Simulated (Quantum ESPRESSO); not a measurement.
Field gradients of CsLiCl2 from a PBE PAW density (pw.x of a modified build of Quantum ESPRESSO, JTH datasets) with the all-electron reconstruction of Petrilli and co-workers, 25 Ha, k-mesh 5×5×3 through Γ:

```xyz
8
Lattice="4.9010 0.0000 0.0000 0.0000 4.9010 0.0000 0.0000 0.0000 9.4547" Properties=species:S:1:pos:R:3 pbc="T T T"
Cs     0.0000     2.4505     2.8615
Cs     2.4505     0.0000     6.5931
Li     2.4505     0.0000     0.8020
Li     0.0000     2.4505     8.6526
Cl     0.0000     2.4505     6.3479
Cl     2.4505     0.0000     3.1068
Cl     0.0000     0.0000     0.0000
Cl     2.4505     2.4505     0.0000
```
The cell was made here from a computed Materials Project entry: Li3 and its equivalents moved by 0.04 Å along (0.00, 0.00, 1.00), space group kept. The parent is CsLiCl2 in P4/nmm; whether this form has been observed was not checked. Stability against distortions was not tested.

Vzz is the sum of three terms, each taken along its main axis: the smooth valence density, the ions (nucleus and frozen core) with the augmentation charges of all other spheres, and the all-electron minus smooth density in the atom's own sphere. The split hangs on the datasets.  Cores are frozen. Against all-electron runs on small test molecules, this scheme's |Vzz| missed by −3 to −9 % on Cl. Cs had no test against all-electron runs. Spin–orbit coupling is left out, a limit on Cs.

| site | smooth valence density | ions and other spheres | own sphere | Vzz (a.u.) |
|---|---|---|---|---|
| Cs (atoms 1, 2) | -0.006 | 0.007 | … | … |
| Cl1 (atoms 5, 6) | -0.031 | 0.041 | … | … |
| Cl2 (atoms 7, 8) | 0.071 | -0.078 | … | … |

Question: Some entries are withheld; supply them.

Answer: 
- Cs (atoms 1, 2), own sphere: 0.355
- Cs (atoms 1, 2), Vzz (a.u.): 0.357
- Cl1 (atoms 5, 6), own sphere: 0.185
- Cl1 (atoms 5, 6), Vzz (a.u.): 0.196
- Cl2 (atoms 7, 8), own sphere: -0.105
- Cl2 (atoms 7, 8), Vzz (a.u.): -0.111
